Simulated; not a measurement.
Related cells compared by their volume per atom.

Cell A: Cu (diamond, Fd-3m), 2 atoms in the cell; this is a structure built by hand that this text hasn't matched to a measured one; spin state with PBE: run without spin, k-point mesh 20×20×20 on the run's own vectors.
```
CELL_PARAMETERS angstrom
      0.00000     2.67549     2.67549
      2.67549     0.00000     2.67549
      2.67549     2.67549     0.00000
ATOMIC_POSITIONS crystal
  Cu 0.00000 0.00000 0.00000
  Cu 0.25000 0.25000 0.25000
```

Cell B: Cu (simple cubic, Pm-3m), 1 atom in the cell; this is a structure built by hand that this text hasn't matched to a measured one; spin state with PBE: run without spin, k-point mesh 24×24×24 on the run's own vectors.
```xyz
1
Lattice="2.4065 0.0000 0.0000 0.0000 2.4065 0.0000 0.0000 0.0000 2.4065" Properties=species:S:1:pos:R:3 pbc="T T T"
Cu     0.0000     0.0000     0.0000
```

Cell C: Cu (bcc, Im-3m), 1 atom in the cell; this is a structure built by hand that this text hasn't matched to a measured one; spin state with PBE: run without spin, k-point mesh 30×30×30 on the run's own vectors.
```
CELL_PARAMETERS angstrom
     -1.44251     1.44251     1.44251
      1.44251    -1.44251     1.44251
      1.44251     1.44251    -1.44251
ATOMIC_POSITIONS crystal
  Cu 0.00000 0.00000 0.00000
```

Cell D: Cu (hcp, P6₃/mmc), 2 atoms in the cell; this is a structure built by hand that this text hasn't matched to a measured one; spin state with PBE: run without spin, k-point mesh 30×30×14 on the run's own vectors.
```
Cu
1.0
    2.56303     0.00000     0.00000
   -1.28151     2.21965     0.00000
    0.00000     0.00000     4.20950
Cu
2
Cartesian
  0.00000   1.47977   3.15713
  1.28151   0.73988   1.05238
```

Computed with an electronic-structure code (plane waves, PAW), the program's default PAW set. Each column's cells are at rest at that level. No structure search was made; lower ones may exist. The meshes named are those of the closing points.

Values (Å³):

```tsv
system	PBE
A	19.15
B	13.94
C	12.01
D	11.97
```

With PBE the value is lowest for D and highest for A.

The program is a first-principles code.
